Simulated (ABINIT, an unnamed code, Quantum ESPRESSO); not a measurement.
# Code comparison for CdO (Fm-3m, 2 atoms in the cell)

Self-consistent single point.

```
CELL_PARAMETERS angstrom
      0.00000     2.35000     2.35000
      2.35000     0.00000     2.35000
      2.35000     2.35000     0.00000
ATOMIC_POSITIONS crystal
  Cd 0.00000 0.00000 0.00000
  O  0.50000 0.50000 0.50000
```

Shared settings, as the unnamed code writes them: kpoints.mp_grid.grid = 8 8 8; magnetization.spin_orbit = true; scf.occupations.method = fermi_dirac; scf.occupations.width = 0.02 eV. Potentials and cutoffs stand in the table.

| code | model | pressure (GPa) | cutoff |
|---|---|---|---|
| unnamed code | PBE with spin-orbit coupling, default PAW files | 5.44 | 420 eV |
| ABINIT | PBE, spin-orbit coupling, PAW (JTH v2.0 PBE PAW) | 5.51 | 653 eV |
| Quantum ESPRESSO | PBE, spin-orbit coupling, PseudoDojo fully relativistic norm-conserving (PBE) pseudopotentials | 6.12 | 105 Ry |

No clean gap comes from the unnamed code, ABINIT and Quantum ESPRESSO: levels at the Fermi energy touch, overlap or are partly filled at this smearing.

The spread over the programs that give each value: pressure within 0.68 GPa.

The unnamed code's pressure is given at a fixed set of plane waves, as the other plane-wave codes print theirs; with its correction for the finite basis it is 5.95 GPa (the shift of 0.52 GPa shows how far the cutoff is from converged).

The starting cell has typed, rounded lattice constants, without a prior relaxation at this level.

Left out of this page: Elk and SIESTA (not drawn, or without a comparable value); FLEUR (failed or unconverged).

Keys are those of the unnamed code.
